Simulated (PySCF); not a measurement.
Gas-phase reaction: H3SiSiCl3 = SiH2Cl + SiHCl2

Method: PySCF energies plus ideal-gas RRHO corrections (1 bar). † marks an energy on the PBE0/def2-TZVP geometry and frequencies; other levels use their own. MP2 freezes the core. 6-31G* has spherical d functions here. Open shells (unrestricted): SiH2Cl (multiplicity 2), SiHCl2 (multiplicity 2); the rest are closed-shell singlets. H3SiSiCl3, SiH2Cl, SiHCl2: computed as isolated molecules; such fragments, hydroxides, amides, oligomers or adducts are transient or little studied in the gas. MP2 isn't extrapolated to the basis-set limit; its ΔH°(298 K) is 318.6 kJ in def2-SVP and 329.2 kJ in def2-TZVPP. The harmonic model lacks anharmonicity and excited electronic states, which grow with temperature; levels with a mode under 35 cm⁻¹ are left out. Internal rotation in H3SiSiCl3 is treated as a harmonic vibration of one conformer, which makes the entropy rough.

ΔH° and ΔS° at 298 K: HF/6-31G* 235 kJ, 188 J/K; MP2/def2-SVP† 319 kJ, 182 J/K; PBE/def2-TZVP† 301 kJ, 182 J/K.

With the heat capacities included, give log10 K (1 bar) at 500, 600, 800, 1400, 2500 K from HF/6-31G*, MP2/def2-SVP†, PBE/def2-TZVP†.


```
T (K)  HF/6-31G*  MP2/def2-SVP†  PBE/def2-TZVP†
-----  ---------  -------------  --------------
500        -14.8          -23.8           -22.0
600        -10.8          -18.4           -16.8
800         -5.8          -11.5           -10.4
1400         0.5           -2.9            -2.3
2500         4.0            1.9             2.3
```
